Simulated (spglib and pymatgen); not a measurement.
# Na$_{2}$Cd$_{2}$O$_{3}$: a form to analyse

```
Na2Cd2O3
1.0
    6.51493     0.00000     0.00000
    0.00000     5.95758     0.00000
   -2.92729     0.00000     5.50321
Na Cd O
4 4 6
Direct
  0.90944   0.66380   0.12448
  0.09056   0.33620   0.87552
  0.09056   0.16380   0.37552
  0.90944   0.83620   0.62448
  0.65041   0.37396   0.39982
  0.34959   0.62604   0.60018
  0.34959   0.87396   0.10018
  0.65041   0.12604   0.89982
  0.00000   0.50000   0.50000
  0.00000   0.00000   0.00000
  0.68917   0.03831   0.27784
  0.31083   0.96169   0.72216
  0.31083   0.53831   0.22216
  0.68917   0.46169   0.77784
```

Question: Compute the reciprocal basis b1, b2, b3 (a_i·b_j = 2π δ_ij).

Answer: rows in 1/Å:
```
0.9644  0.0000  0.5130
0.0000  1.0547  0.0000
0.0000  0.0000  1.1417
```

Zone volume 1.161 Å⁻³.

Question: How many irreducible k-points remain of a Γ-centred 6×6×6 mesh, with time reversal?

Answer: 80 of 216.

Structure: Materials Project mp-761024, relaxed with DFT. By spglib and pymatgen, symprec 0.01 Å.
